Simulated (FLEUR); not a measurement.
# Ni2H: which magnetic order is lowest, part 3 of 3

Does Ni2H prefer parallel or opposed moments?

FLEUR MaX-R8.1; PBE; all-electron FLAPW, Dirac cores, scalar-relativistic bands.

So far. Step 2 (Run 1 (ferro ++)): After 38 cycles the largest moment stands at 0.290 μB. Step 3 (Run 2 (antiferro +-)): It lies 4.67 meV a seeded atom over the first start.

## 5. Start 4: antiferro q=(0,1/2,1/2) +-+-

Another pattern of signs weighs the neighbour shells otherwise.

This order needs a doubled cell of 6 atoms. Its mesh is not equivalent to the first one. The k list default-1 (kpts.xml, not shown) is a Γ-centred 12×6×6 mesh.

Contents of inp.xml:

```
<?xml version="1.0" encoding="UTF-8" standalone="no"?>
<fleurInput fleurInputVersion="0.39">
   <comment>
      Ni2H
   </comment>
   <calculationSetup>
      <cutoffs Kmax="4.4" Gmax="13.2" GmaxXC="13.2" numbands="0"/>
      <scfLoop itmax="90" minDistance="0.00002" maxIterBroyd="15" imix="Anderson" alpha="0.05" precondParam="0.0" spinf="2.0" sdNocoIR="T"/>
      <coreElectrons ctail="T" frcor="F" kcrel="0" coretail_lmax="0"/>
      <xcFunctional name="pbe" relativisticCorrections="F"/>
      <magnetism jspins="2"/>
      <soc l_soc="F" theta="0.0" phi="0.0" spav="F"/>
      <expertModes spex="0" secvar="F"/>
      <geometryOptimization l_f="F" forcealpha="1.0" forcemix="BFGS" epsdisp="0.00001" epsforce="0.00001"/>
      <ldaU l_linMix="F" mixParam="0.05" spinf="1.0"/>
   </calculationSetup>
   <cell>
      <bzIntegration valenceElectrons="74.0" mode="hist" fermiSmearingEnergy="0.00183747">
         <kPointListSelection listName="default-1"/>
         <xi:include xmlns:xi="http://www.w3.org/2001/XInclude" href="kpts.xml"> </xi:include>
      </bzIntegration>
      <xi:include xmlns:xi="http://www.w3.org/2001/XInclude" href="sym.xml"> </xi:include>
      <bulkLattice scale="1.0">
         <bravaisMatrix>
            <row-1>    5.0266734765932934    -0.0000000000566918     0.0000000000000000</row-1>
            <row-2>   -5.0266734764799104     8.7064538544757859     0.0000000000188973</row-2>
            <row-3>   -2.5133367382399552     4.3532269272284445     8.1825141195180002</row-3>
         </bravaisMatrix>
      </bulkLattice>
   </cell>
   <atomSpecies>
      <species name="Nickel (Ni1.001" element="Ni" atomicNumber="28">
         <mtSphere radius="2.33" gridPoints="771" logIncrement="0.016"/>
         <atomicCutoffs lmax="8" lnonsphr="6"/>
         <electronConfig flipSpins="F">
            <coreConfig>(1s1/2) (2s1/2) (2p1/2) (2p3/2)</coreConfig>
            <valenceConfig>(3s1/2) (3p1/2) (3p3/2) (4s1/2) (3d3/2) (3d5/2)</valenceConfig>
            <stateOccupation state="(3d3/2)" spinUp="1.6" spinDown="1.6"/>
            <stateOccupation state="(3d5/2)" spinUp="2.9005" spinDown="1.8995"/>
         </electronConfig>
         <energyParameters s="4" p="4" d="3" f="4"/>
         <lo type="SCLO" l="0" n="3" eDeriv="0"/>
         <lo type="SCLO" l="1" n="3" eDeriv="0"/>
      </species>
      <species name="Nickel (Ni-1.001" element="Ni" atomicNumber="28">
         <mtSphere radius="2.33" gridPoints="771" logIncrement="0.016"/>
         <atomicCutoffs lmax="8" lnonsphr="6"/>
         <electronConfig flipSpins="F">
            <coreConfig>(1s1/2) (2s1/2) (2p1/2) (2p3/2)</coreConfig>
            <valenceConfig>(3s1/2) (3p1/2) (3p3/2) (4s1/2) (3d3/2) (3d5/2)</valenceConfig>
            <stateOccupation state="(3d3/2)" spinUp="1.6" spinDown="1.6"/>
            <stateOccupation state="(3d5/2)" spinUp="1.8995" spinDown="2.9005"/>
         </electronConfig>
         <energyParameters s="4" p="4" d="3" f="4"/>
         <lo type="SCLO" l="0" n="3" eDeriv="0"/>
         <lo type="SCLO" l="1" n="3" eDeriv="0"/>
      </species>
      <species name="Hydrogen (H)" element="H" atomicNumber="1">
         <mtSphere radius="1.01" gridPoints="335" logIncrement="0.024"/>
         <atomicCutoffs lmax="6" lnonsphr="4"/>
         <electronConfig flipSpins="F">
            <coreConfig></coreConfig>
            <valenceConfig>(1s1/2)</valenceConfig>
            <stateOccupation state="(1s1/2)" spinUp="0.500000" spinDown="0.500000"/>
         </electronConfig>
         <energyParameters s="1" p="2" d="3" f="4"/>
      </species>
   </atomSpecies>
   <atomGroups>
      <atomGroup species="Nickel (Ni1.001">
         <relPos label="                   1">-1.000/3.000 -.2348333334 -.1970000000</relPos>
         <force calculate="T" relaxXYZ="TTT"/>
      </atomGroup>
      <atomGroup species="Nickel (Ni-1.001">
         <relPos label="                   2">-1.000/3.000 .2651666666 -.1970000000</relPos>
         <force calculate="T" relaxXYZ="TTT"/>
      </atomGroup>
      <atomGroup species="Nickel (Ni1.001">
         <relPos label="                   3">1.000/3.000 .2063333333 .2540000000</relPos>
         <force calculate="T" relaxXYZ="TTT"/>
      </atomGroup>
      <atomGroup species="Nickel (Ni-1.001">
         <relPos label="                   4">1.000/3.000 -.2936666667 .2540000000</relPos>
         <force calculate="T" relaxXYZ="TTT"/>
      </atomGroup>
      <atomGroup species="Hydrogen (H)">
         <relPos label="                   5">.0000000000 -.0135000000 .0270000000</relPos>
         <force calculate="T" relaxXYZ="TTT"/>
      </atomGroup>
      <atomGroup species="Hydrogen (H)">
         <relPos label="                   6">.0000000000 .4865000000 .0270000000</relPos>
         <force calculate="T" relaxXYZ="TTT"/>
      </atomGroup>
   </atomGroups>
   <output dos="F" band="F" slice="F">
      <bandDOS minEnergy="-.5*Htr" maxEnergy="0.5*Htr" sigma="0.015" storeEVData="T"/>
      <plotting iplot="0" polar="F">
         <plot TwoD="T" vec1="  1.0  0.0  0.0" vec2="  0.0  1.0  0.0" vec3="  0.0  0.0  1.0" zero="  0.0  0.0  0.0" file="plot"/>
      </plotting>
      <moessbauerParams electricFieldGradient="F" isomerShift="F" coreHyperfine="F" valenceHyperfine="F"/>
   </output>
</fleurInput>
```

Contents of crystal.txt:

```
Ni2H
&input film=F cartesian=F /
2.66000105050  -0.00000000003  0.00000000000
-2.66000105044  4.60725696763  0.00000000001
-1.33000052522  2.30362848381  4.33000000000
1.8897261246
1.0 1.0 1.0

6
28 0.66666666660  0.76516666660  0.80300000000 : 1.001
28 0.66666666660  0.26516666660  0.80300000000 : -1.001
28 0.33333333330  0.20633333330  0.25400000000 : 1.001
28 0.33333333330  0.70633333330  0.25400000000 : -1.001
1 0.00000000000  0.98650000000  0.02700000000
1 0.00000000000  0.48650000000  0.02700000000

&kpt div1=12 div2=6 div3=6 gamma=T /
```

On the command line:

```console
$ OMP_NUM_THREADS=1 inpgen -f crystal.txt > inpgen.log  # inp.xml is then edited as shown
$ OMP_NUM_THREADS=1 mpirun -n 4 fleur_MPI > fleur.log
```

The log of the run:

```text
[banner, memory and clock lines left out]
Welcome to FLEUR        (www.flapw.de)
      MaX-Release 8.1          (www.max-centre.eu)

 ========== k-point set info ==========
 Selected k-point list: default-1
 k-point list type: mesh
 12 x 6 x 6
 Number of k points: 220

 [... set-up left out ...]
 Iteration:     1   Distance:      19.13295876 me/bohr^3
Nuclear radius smaller than smallest radial mesh point for atom type 5 -- skipping its core isomer shift
Nuclear radius smaller than smallest radial mesh point for atom type 6 -- skipping its core isomer shift
[...]
<sumOfEigenvalues value="    -3492.4317742318">
               <coreElectrons value="-3423.7954984462"/>
               <valenceElectrons value="-68.6362757857"/>
            </sumOfEigenvalues>
         [... left out ...]
            <freeEnergy value="-6084.4771339085"/>
            <extrapolationTo0K value="-6084.4755798782"/>
         </totalEnergy>
         <densityConvergence units="me/bohr^3">
            <chargeDensity spin="1" distance="0.1921235595"/>
            <chargeDensity spin="2" distance="0.1922371124"/>
            <overallChargeDensity distance="0.0762333513"/>
            <spinDensity distance="0.3767248533"/>
         </densityConvergence>
      </iteration>
```

It took 9.8 min on 4 MPI ranks of Intel Xeon Platinum 8259CL at 2.50GHz (Skylake/Cascade Lake), shared host; peak memory 1.1 GiB.

The run was cut off at its time limit.

After 18 cycles the density distance stands at 0.38 me/bohr³, falling at every cycle, but slowly.

## 6. Run 5 (no spin polarisation)

A spinless run gives the zero against which the gain from the moments is read.

The k list default-1 (kpts.xml, not shown) is a Γ-centred 12×12×6 mesh.

Contents of inp.xml:

```
<?xml version="1.0" encoding="UTF-8" standalone="no"?>
<fleurInput fleurInputVersion="0.39">
   <comment>
      Ni2H
   </comment>
   <calculationSetup>
      <cutoffs Kmax="4.4" Gmax="13.2" GmaxXC="13.2" numbands="0"/>
      <scfLoop itmax="90" minDistance="0.00002" maxIterBroyd="15" imix="Anderson" alpha="0.05" precondParam="0.0" spinf="2.0" sdNocoIR="T"/>
      <coreElectrons ctail="T" frcor="F" kcrel="0" coretail_lmax="0"/>
      <xcFunctional name="pbe" relativisticCorrections="F"/>
      <magnetism jspins="1"/>
      <soc l_soc="F" theta="0.0" phi="0.0" spav="F"/>
      <expertModes spex="0" secvar="F"/>
      <geometryOptimization l_f="F" forcealpha="1.0" forcemix="BFGS" epsdisp="0.00001" epsforce="0.00001"/>
      <ldaU l_linMix="F" mixParam="0.05" spinf="1.0"/>
   </calculationSetup>
   <cell>
      <bzIntegration valenceElectrons="37.0" mode="hist" fermiSmearingEnergy="0.00183747">
         <kPointListSelection listName="default-1"/>
         <xi:include xmlns:xi="http://www.w3.org/2001/XInclude" href="kpts.xml"> </xi:include>
      </bzIntegration>
      <xi:include xmlns:xi="http://www.w3.org/2001/XInclude" href="sym.xml"> </xi:include>
      <bulkLattice scale="1.0">
         <bravaisMatrix>
            <row-1>    5.0266734765554988    -0.0000000000377945     0.0000000000000000</row-1>
            <row-2>   -2.5133367382399552     4.3532269272473423     0.0000000000000000</row-2>
            <row-3>    0.0000000000000000     0.0000000000000000     8.1825141195180002</row-3>
         </bravaisMatrix>
      </bulkLattice>
   </cell>
   <atomSpecies>
      <species name="Nickel (Ni)" element="Ni" atomicNumber="28">
         <mtSphere radius="2.33" gridPoints="771" logIncrement="0.016"/>
         <atomicCutoffs lmax="8" lnonsphr="6"/>
         <electronConfig flipSpins="F">
            <coreConfig>(1s1/2) (2s1/2) (2p1/2) (2p3/2)</coreConfig>
            <valenceConfig>(3s1/2) (3p1/2) (3p3/2) (4s1/2) (3d3/2) (3d5/2)</valenceConfig>
            <stateOccupation state="(3d3/2)" spinUp="1.600000" spinDown="1.600000"/>
            <stateOccupation state="(3d5/2)" spinUp="2.400000" spinDown="2.400000"/>
         </electronConfig>
         <energyParameters s="4" p="4" d="3" f="4"/>
         <lo type="SCLO" l="0" n="3" eDeriv="0"/>
         <lo type="SCLO" l="1" n="3" eDeriv="0"/>
      </species>
      <species name="Hydrogen (H)" element="H" atomicNumber="1">
         <mtSphere radius="1.01" gridPoints="335" logIncrement="0.024"/>
         <atomicCutoffs lmax="6" lnonsphr="4"/>
         <electronConfig flipSpins="F">
            <coreConfig></coreConfig>
            <valenceConfig>(1s1/2)</valenceConfig>
            <stateOccupation state="(1s1/2)" spinUp="0.500000" spinDown="0.500000"/>
         </electronConfig>
         <energyParameters s="1" p="2" d="3" f="4"/>
      </species>
   </atomSpecies>
   <atomGroups>
      <atomGroup species="Nickel (Ni)">
         <relPos label="                   1">-1.000/3.000 1.000/3.000 -.1970000000</relPos>
         <force calculate="T" relaxXYZ="TTT"/>
      </atomGroup>
      <atomGroup species="Nickel (Ni)">
         <relPos label="                   2">1.000/3.000 -1.000/3.000 .2540000000</relPos>
         <force calculate="T" relaxXYZ="TTT"/>
      </atomGroup>
      <atomGroup species="Hydrogen (H)">
         <relPos label="                   3">.0000000000 .0000000000 .0270000000</relPos>
         <force calculate="T" relaxXYZ="TTT"/>
      </atomGroup>
   </atomGroups>
   <output dos="F" band="F" slice="F">
      <bandDOS minEnergy="-.5*Htr" maxEnergy="0.5*Htr" sigma="0.015" storeEVData="T"/>
      <plotting iplot="0" polar="F">
         <plot TwoD="T" vec1="  1.0  0.0  0.0" vec2="  0.0  1.0  0.0" vec3="  0.0  0.0  1.0" zero="  0.0  0.0  0.0" file="plot"/>
      </plotting>
      <moessbauerParams electricFieldGradient="F" isomerShift="F" coreHyperfine="F" valenceHyperfine="F"/>
   </output>
</fleurInput>
```

Contents of crystal.txt:

```
Ni2H
&input film=F cartesian=F /
2.66000105048  -0.00000000002  0.00000000000
-1.33000052522  2.30362848382  0.00000000000
0.00000000000  0.00000000000  4.33000000000
1.8897261246
1.0 1.0 1.0

3
28 0.66666666667  0.33333333333  0.80300000000
28 0.33333333333  0.66666666667  0.25400000000
1 0.00000000000  0.00000000000  0.02700000000

&kpt div1=12 div2=12 div3=6 gamma=T /
```

The log of the run:

```text
[banner, memory and clock lines left out]
Welcome to FLEUR        (www.flapw.de)
      MaX-Release 8.1          (www.max-centre.eu)

 ========== k-point set info ==========
 Selected k-point list: default-1
 k-point list type: mesh
 12 x 12 x 6
 Number of k points: 100

 [... set-up left out ...]
 Iteration:     1   Distance:      18.24800834 me/bohr^3
Nuclear radius smaller than smallest radial mesh point for atom type 3 -- skipping its core isomer shift
 Iteration:     2   Distance:      14.45401462 me/bohr^3
[...]
<FermiEnergy value="0.2793305561" units="Htr"/>
         [... left out ...]
         <totalEnergy value="    -3042.2369888540" units="Htr">
            <sumOfEigenvalues value="    -1746.2067085464">
               <coreElectrons value="-1711.8922382247"/>
               <valenceElectrons value="-34.3144703217"/>
            </sumOfEigenvalues>
         [... left out ...]
            <freeEnergy value="-3042.2385720674"/>
            <extrapolationTo0K value="-3042.2377804607"/>
         </totalEnergy>
         <densityConvergence units="me/bohr^3">
            <chargeDensity spin="1" distance="0.0000125161"/>
         </densityConvergence>
      </iteration>
```

It took 31 s on 4 MPI ranks; peak memory 0.26 GiB.

Numbers from this step:

```yaml
free_energy: -82783.5288 eV
program_s_band_gap_on_this_mesh_in_a_metal_only_a_level_spacing: 0.004255 eV
final_state: non-magnetic (no spin polarisation)
```

It lies 4.66 meV a seeded atom over the first start.

## 7. The states side by side

Free energies are divided by the number of seeded atoms, so that cells of unlike size compare. Wavevectors q in the names are fractions of the primitive cell's reciprocal vectors.

Orders:

| start | final state | typed order kept | energy over the lowest (meV a seeded atom) | largest sphere moment (μB) | net moment (μB a primitive cell) | mesh matched | CPU time (s) |
| --- | --- | --- | --- | --- | --- | --- | --- |
| ferro ++ | ferromagnetic | yes | 0 | 0.2899 | 0.5393 | yes | 397.3 |
| antiferro +- | non-magnetic | no | 4.665 | 0 | 0 | yes | 666 |
| no spin polarisation | non-magnetic | - | 4.664 | 0 | 0 | yes | 122.4 |

## 8. Outcome

```yaml
lowest_state_found: ferromagnetic (typed ferro ++)
largest_site_spin_moment: 0.290 μB
next_finished_state: non-magnetic, 4.66 meV a seeded atom higher
energy_gained_by_spin_polarisation: 4.66 meV a seeded atom
```

In words: The lowest state found is ferromagnetic, reached from the start ferro ++, with moments up to 0.290 μB. Spin polarisation gains little, as in a weak itinerant magnet. 2 starts gave no converged result and are missing from the ranking; a lower order may hide there. 1 start left the typed pattern (a sign turned, or a seeded moment died or shrank under 0.15 μB), so such an energy belongs to the state reached, not the one typed. Only 5 starts were tried; other patterns of signs, canted and longer-period orders were not.

[Logs and program files are shortened in this print: banners, set-up blocks, solver, clock and traceback lines can be left out without a mark of their own.]

[Logs are printed without paths, hosts, clocks, repeated set-up lines and the standing remarks that a program may print on its own settings, such as how far it seeks lower states.]

[Hosts, paths, dates, database ids (printed as entryN), source tags and the programs' standing remarks are cut or masked in the printed files.]

[Where a cell is said to come from a database of computed structures, the database is the Materials Project.]
